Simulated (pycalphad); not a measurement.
Computed with pycalphad from the COST 507 light-alloy database (1999), at 1 atm. The database dates from 1999; later assessments differ in places, in temperatures and in the compounds included. Phase fractions are per mole of atoms. Kinetics are ignored, which matters at the lower temperatures.

**Question.** Give the equilibrium state of Cu-60.9Zn (at.%) at 370 K.

**Answer.** CUZN_GAMMA, fraction 0.975, with 61.1 Zn at.%; ordered bcc (B2), fraction 0.025, with 51.3 Zn at.%.

Database names, with the compositions (at.%) that they take in these runs: CUZN_GAMMA: Zn 61 Cu 39.
